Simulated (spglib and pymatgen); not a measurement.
Zn₂Cr₃FeO₈: a form to analyse

This cell was written in a non-standard basis with a shifted origin.

```xyz
14
Lattice="-3.0124 -5.2176 0.0000 3.0124 -1.7392 -4.9048 3.0124 -5.2176 0.0000" Properties=species:S:1:pos:R:3 pbc="T T T"
Cr     1.6724    -8.0771    -4.3880
Cr     3.1786    -5.4683    -4.3880
Cr     4.6848    -8.0771    -4.3880
Fe     3.1786    -7.2075    -1.9356
O      1.8038    -6.4137    -3.2263
O      1.5411    -2.7837    -0.6449
O      0.1663    -5.4683    -0.5346
O      3.1786    -3.7291    -3.3365
O      3.1786    -5.6200    -0.6449
O      3.1786    -8.7950    -3.2263
O      1.8038    -8.0013    -0.6449
O      4.5535    -6.4137    -3.2263
Zn     0.1663    -5.4683    -2.5573
Zn     0.1663    -8.9467    -1.3139
```

Problem. Reduce this cell to its standard setting and name the space group.

Solution. Trigonal, point group -3m, Pearson symbol hR14; the primitive cell holds 14 atoms. Sites, in one of the equivalent choices of origin:

Space group R-3m, hexagonal axes (No. 166); a = b = 6.0248 Å, c = 14.7145 Å, α = β = 90.00°, γ = 120.00°

| atom | site | symmetry | x | y | z |
|---|---|---|---|---|---|
| Zn | 6c | 3m | 0.0000 | 0.0000 | 0.1244 |
| Cr | 9e | .2/m | 0.0000 | 0.5000 | 0.0000 |
| Fe | 3b | -3m | 0.0000 | 0.0000 | 0.5000 |
| O | 6c | 3m | 0.0000 | 0.0000 | 0.2619 |
| O | 18h | .m | 0.1812 | 0.3624 | 0.0790 |

The structure is the DFT-relaxed one (GGA, GGA+U or r2SCAN) of Materials Project entry mp-1215741. (spglib and pymatgen; tolerance 0.01 Å.)
